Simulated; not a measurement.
Process, species as SMILES: CC(C)C=O -> C[CH]C + [CH]=O (CHO) (the C-C bond breaks)

Wanted: bond dissociation energy (electronic), in kcal/mol. Conventions: UHF or UKS for open shells; 6-31G* and kin with 6d, 5d where marked; valence correlation only; spin-orbit terms left out; dispersion terms only where a functional's name holds one; non-relativistic. CBS(X,Y): correlation extrapolated as X^-3; Hartree-Fock from the larger set. [CCSD(T)-MP2]/basis is that difference in the basis named. Ab initio and DFT rows: single points at B3LYP-D3(BJ) geometries. A UHF reference is markedly spin-contaminated in at least one set, which strains HF and MP2.

```json
[
 {"species": "CC(C)C=O", "coefficient": "-1", "E at MP2/6-31G*, Eh": "-231.68079", "E at PBE0/def2-TZVPD, Eh": "-232.27139"},
 {"species": "C[CH]C", "coefficient": "+1", "E at MP2/6-31G*, Eh": "-118.00507", "E at PBE0/def2-TZVPD, Eh": "-118.36702"},
 {"species": "[CH]=O (CHO)", "coefficient": "+1", "E at MP2/6-31G*, Eh": "-113.53248", "E at PBE0/def2-TZVPD, Eh": "-113.77221"}
]
```

Coupled cluster is a level with limits of its own, used here on species with T1 under 0.025 (0.045 for open shells) and stable references: RI-MP2/CBS(cc-pVTZ,cc-pVQZ)+[CCSD(T)-MP2]/cc-pVTZ. Value to compare with, RI-MP2/CBS(cc-pVTZ,cc-pVQZ)+[CCSD(T)-MP2]/cc-pVTZ: 88.5 kcal/mol. 1 Eh = 627.5095 kcal/mol.

Work the quantity out at each level, and compare with RI-MP2/CBS(cc-pVTZ,cc-pVQZ)+[CCSD(T)-MP2]/cc-pVTZ.


- MP2/6-31G*: the sum of coefficient times E is 0.14324 Eh, or 89.88 kcal/mol. Result: 89.9 kcal/mol. Its difference against RI-MP2/CBS(cc-pVTZ,cc-pVQZ)+[CCSD(T)-MP2]/cc-pVTZ is 1.4 kcal/mol.
- PBE0/def2-TZVPD: the sum of coefficient times E is 0.13216 Eh, or 82.93 kcal/mol. Result: 82.9 kcal/mol. Its difference against RI-MP2/CBS(cc-pVTZ,cc-pVQZ)+[CCSD(T)-MP2]/cc-pVTZ is -5.6 kcal/mol.
